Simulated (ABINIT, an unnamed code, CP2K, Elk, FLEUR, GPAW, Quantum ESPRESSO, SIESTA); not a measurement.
## One structure in several programs: LiBr (Fm-3m, 2 atoms in the cell)

Self-consistent single point, at a second geometry (lattice scaled by 0.98). First geometry:

```xyz
2
Lattice="0.0000 2.7600 2.7600 2.7600 0.0000 2.7600 2.7600 2.7600 0.0000" Properties=species:S:1:pos:R:3 pbc="T T T"
Li     0.0000     0.0000     0.0000
Br     2.7600     2.7600     2.7600
```

Shared settings, as the unnamed code writes them: kpoints.mp_grid.grid = 10 10 10; scf.occupations.method = fermi_dirac; scf.occupations.width = 0.02 eV. Potentials and cutoffs stand in the table.

```
code                                                                                                                                model  ΔF from the first geometry (meV/atom)  pressure (GPa)  gap on the mesh (eV)           cutoff
----------------  -----------------------------------------------------------------------------------------------------------------------  -------------------------------------  --------------  --------------------  ---------------
SIESTA            GGA PBE, numerical atomic orbitals DZP, PseudoDojo PBE standard norm-conserving potentials (rewritten from UPF to PSML)                                    5.3            1.69                 5.432      grid 350 Ry
Elk                                        PBE, all-electron FP-LAPW, Elk's shipped species files, APW+lo basis with extra local orbitals                                    5.4               –                 5.158       rgkmax 7.5
unnamed                                                                                                            PBE, default PAW files                                    5.4            1.61                 5.162          default
Quantum ESPRESSO                                                                        PBE, SSSP 1.1.2 efficiency (PBE) pseudopotentials                                    5.4            1.60                 5.161            40 Ry
ABINIT                                                           PBE, norm-conserving pseudopotentials (PseudoDojo nc-sr-05 PBE standard)                                    5.3            1.60                 5.161            74 Ry
GPAW                                                                                         PBE, GPAW PAW datasets PBE (gpaw-data 1.0.1)                                    5.9            1.71                 5.162           600 eV
CP2K                                                              PBE, GPW, DZVP-MOLOPT-SR-GTH basis, GTH-PBE potentials (GTH_POTENTIALS)                                    7.7            1.96                 5.110      grid 400 Ry
FLEUR                                                                        PBE, all-electron FLAPW (FLEUR), scalar-relativistic valence                                    4.2               –                 5.383  Kmax 4.6 1/bohr
```

A dash marks a value that a program does not give, or that is left out as unsure.

Gaps are read on the mesh.

The spread over the programs that give each value: ΔF from the first geometry within 3.5 meV/atom; pressure within 0.36 GPa; gap on the mesh within 0.322 eV.

SIESTA and CP2K use small atom-centred bases, whose incompleteness enters pressures, forces and empty levels differently from a plane-wave cutoff. Elk and FLEUR treat all electrons, but the usual bases taken here (sphere radii, linearisation, local orbitals, empty states) were not tested for convergence, so the values are no reference for the others. The unnamed code's pressure is given at a fixed set of plane waves, as the other plane-wave codes print theirs. In the gap, SIESTA (by 0.270) and FLEUR (by 0.222) lie more than 0.12 eV from the median of the plane-wave programs.

The starting cell comes from a database of computed structures (which also holds hypothetical and non-ambient phases and stackings), without a prior relaxation at this level. Its lattice was rescaled by a random factor within 2.5 % of one. For this run, on top of that: lattice scaled by 0.98.

Keys are those of the unnamed code.
